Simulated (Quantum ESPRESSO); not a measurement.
Field gradients of Sr2NCl from PBE PAW (JTH datasets; density from pw.x of a modified build of Quantum ESPRESSO, gradients reconstructed from it by a script). The input of pw.x:

```
&CONTROL
  calculation = 'scf'
  prefix = 'x'
  pseudo_dir = './pseudo'
  outdir = './out'
  tprnfor = .true.
/
&SYSTEM
  ibrav = 0
  nat = 4
  ntyp = 3
  ecutwfc = 50
  ecutrho = 200
  occupations = 'fixed'
  nbnd = 20
/
&ELECTRONS
  conv_thr = 1e-11
/
ATOMIC_SPECIES
N 14.007 N.GGA_PBE-JTH.UPF
Cl 35.450 Cl.GGA_PBE-JTH.UPF
Sr 87.620 Sr.GGA_PBE-JTH.UPF
CELL_PARAMETERS angstrom
    1.944299916611     1.122542080241     6.965900000000
   -1.944299916611     1.122542080241     6.965900000000
    0.000000000000    -2.245084160482     6.965900000000
ATOMIC_POSITIONS crystal
N      0.500000000000     0.500000000000     0.500000000000
Cl     0.000000000000    -0.000000000000     0.000000000000
Sr     0.230500454600     0.230500454600     0.230500454600
Sr     0.769499545400     0.769499545400     0.769499545400
K_POINTS automatic
7 7 7 0 0 0
```
The cell was made here from an entry of the Crystallography Open Database (unchecked): atoms relaxed with PBE in the measured cell (PBE without dispersion, pw.x of Quantum ESPRESSO, symmetry kept).  Stability against distortions was not tested.

Vzz is the sum of three terms, each taken along its main axis: the smooth valence density, the ions (nucleus and frozen core) with the augmentation charges of all other spheres, and the all-electron minus smooth density in the atom's own sphere. The split hangs on the datasets.  Cores are frozen. Against all-electron runs on small test molecules, this scheme's |Vzz| missed by under 1 % on N, −3 to −9 % on Cl. Sr had no test against all-electron runs.

```csv
site,smooth valence density,ions and other spheres,own sphere,Vzz (a.u.)
N (atom 1),0.180,-0.139,?,?
Cl (atom 2),-0.098,0.109,?,?
"Sr (atoms 3, 4)",0.017,-0.013,?,?
```

Problem. What belongs in the gaps?

Solution. 
- N (atom 1), own sphere: 0.054
- N (atom 1), Vzz (a.u.): 0.095
- Cl (atom 2), own sphere: 0.156
- Cl (atom 2), Vzz (a.u.): 0.168
- Sr (atoms 3, 4), own sphere: 0.309
- Sr (atoms 3, 4), Vzz (a.u.): 0.312
